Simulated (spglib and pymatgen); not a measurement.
```
CELL_PARAMETERS angstrom
      4.11794     0.00000     0.00000
     -2.05897     3.56624     0.00000
      0.00000     0.00000     5.24381
ATOMIC_POSITIONS crystal
  Ni 0.00000 0.00000 0.50000
  Ni 0.00000 0.00000 0.00000
  Bi 0.33333 0.66667 0.25000
  Bi 0.66667 0.33333 0.75000
```

**Question.** Find the space group, the conventional cell and the occupied Wyckoff positions.

**Answer.** Hexagonal, point group 6/mmm, Pearson symbol hP4, NiAs type structure; the primitive cell holds 4 atoms. Sites, in one of the equivalent choices of origin:

Space group P6₃/mmc (No. 194); a = b = 4.118 Å, c = 5.244 Å, α = β = 90.00°, γ = 120.00°

```tsv
atom	site	symmetry	x	y	z
Ni	2a	-3m.	0.0000	0.0000	0.0000
Bi	2c	-6m2	0.3333	0.6667	0.2500
```

The structure is the DFT-relaxed one (GGA, GGA+U or r2SCAN) of Materials Project entry mp-999318. Analysis: spglib and pymatgen, 0.01 Å.
